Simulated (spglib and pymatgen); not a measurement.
## CaFeF6 in R-3

Space group R-3, hexagonal axes (No. 148); a = b = 5.2486 Å, c = 14.1995 Å, α = β = 90.00°, γ = 120.00°

```json
[
 {"atom": "Ca", "site": "3b", "symmetry": "-3.", "x": "0.0000", "y": "0.0000", "z": "0.5000"},
 {"atom": "Fe", "site": "3a", "symmetry": "-3.", "x": "0.0000", "y": "0.0000", "z": "0.0000"},
 {"atom": "F", "site": "18f", "symmetry": "1", "x": "0.0094", "y": "0.2896", "z": "0.0751"}
]
```

All Ca atoms are moved by 0.15 Å along [111], the rest is kept.

Question: Give the symmetry of the changed crystal and its independent sites.

Answer: Triclinic, point group 1 (order 1, from 6), Pearson symbol aP8. (No energy is implied.) Sites in one of the equivalent settings:

Space group P1 (No. 1); a = 5.2486 Å, b = 5.2486 Å, c = 5.6201 Å, α = 62.16°, β = 62.16°, γ = 60.00°

```
atom  site  symmetry       x       y       z
----  ----  --------  ------  ------  ------
Ca      1a         1  0.5198  0.5000  0.4703
Fe      1a         1  0.0000  0.0000  0.0000
F       1a         1  0.7855  0.3553  0.7748
F       1a         1  0.2145  0.6447  0.2252
F       1a         1  0.0844  0.7855  0.7748
F       1a         1  0.9156  0.2145  0.2252
F       1a         1  0.3553  0.0844  0.7748
F       1a         1  0.6447  0.9156  0.2252
```

The structure is the DFT-relaxed one (GGA, GGA+U or r2SCAN) of Materials Project entry mp-1404740. By spglib and pymatgen, symprec 0.01 Å.
